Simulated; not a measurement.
Dissociation curve of C2H3F, SMILES C=CF. The C2–F6 bond (C2 also carries C, H; F6 carries nothing else) is stretched with both fragments frozen at the PBE0/def2-TZVP optimised geometry.

- UCCSD = CCSD on UHF/cc-pVTZ, frozen core
- RCCSD(T) = unnamed code with CCSD(T) on RHF/cc-pVTZ, frozen core
- MRCISD+Q = unnamed code with FIC MRCISD+Q on CASSCF(2,2)/cc-pVTZ, frozen core

Energies are in mEh, each relative to the lowest point of its own curve near equilibrium.

```
R / Å  UCCSD  RCCSD(T)  MRCISD+Q
-----  -----  --------  --------
1.06   113.9     115.7     114.6
1.13    54.0      55.3      54.5
1.20    20.3      21.2      20.7
1.25     7.5       8.1       7.8
1.31     [?]       0.9       [?]
1.34     0.0       0.0       0.0
1.36     [?]       0.2       0.2
1.44     6.4       5.7       6.1
1.48    11.7      10.6      11.1
1.55    23.1      21.5      22.2
1.65    42.4      39.8      40.8
1.82    78.6      73.2      74.6
1.99   114.3     104.4     106.6
2.21   151.3     137.6     141.1
2.40   171.9     157.9     162.9
2.72   187.3         —     183.9
2.89   190.5         —     189.4
3.28   193.4         —     195.1
3.65   194.2         —     196.7
4.00   194.6         —     197.3
4.65   194.8         —     197.6
```

Problem. Complete the blanks.

Solution. 
- 1.31, UCCSD: 0.7
- 1.31, MRCISD+Q: 0.8
- 1.36, UCCSD: 0.3

Dashes: no converged value, or the column stops at the first point that the program doubted or that broke a chosen test of continuity, which isn't proof of a fault.

The unrestricted determinant behind UCCSD is spin-contaminated at 1.82 to 4.65 Å (<S²> up to 1.2, against 0.00 for a pure singlet). The T1 diagnostic of CCSD on the restricted reference of RCCSD(T) exceeds 0.045 at 2.40 to 4.65 Å.
